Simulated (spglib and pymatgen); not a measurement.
Simulated powder pattern, Cu Kα1, λ = 1.54056 Å (kinematic, ideal powder, no thermal factors, no anomalous dispersion; the 14 strongest lines at most, above 1 %, up to 2θ = 90°):

| 2θ (°) | I/Imax (%) |
|---|---|
| 25.60 | 11 |
| 31.13 | 16 |
| 32.99 | 100 |
| 34.71 | 28 |
| 37.26 | 13 |
| 37.54 | 12 |
| 38.92 | 43 |
| 41.30 | 26 |
| 41.61 | 11 |
| 55.02 | 14 |
| 57.72 | 12 |
| 66.45 | 22 |
| 70.05 | 11 |
| 73.42 | 12 |

### Question
To which candidate does the pattern belong?
A. Tb2Ni2Sn, Immm (No. 71), a = 4.2541 Å, b = 5.6255 Å, c = 8.3016 Å, α = β = γ = 90.00°
B. Pr2Ni2Sn, Immm (No. 71), a = 4.3683 Å, b = 5.7419 Å, c = 8.6742 Å, α = β = γ = 90.00°
C. Y2Ni2Sn, Immm (No. 71), a = 4.2715 Å, b = 5.5957 Å, c = 8.2928 Å, α = β = γ = 90.00°
D. PrNiSn, Pnma (No. 62), a = 7.5412 Å, b = 4.5926 Å, c = 7.6278 Å, α = β = γ = 90.00°

### Answer
B, Pr2Ni2Sn, Immm (No. 71), a = 4.3683 Å, b = 5.7419 Å, c = 8.6742 Å, α = β = γ = 90.00°

Other candidates: Tb2Ni2Sn, DFT-relaxed, Materials Project mp-1068217; Y2Ni2Sn, DFT-relaxed, Materials Project mp-1068331; PrNiSn, DFT-relaxed, Materials Project mp-22164.

The structure is the DFT-relaxed one (GGA, GGA+U or r2SCAN) of Materials Project entry mp-1068489. By spglib and pymatgen, symprec 0.01 Å.
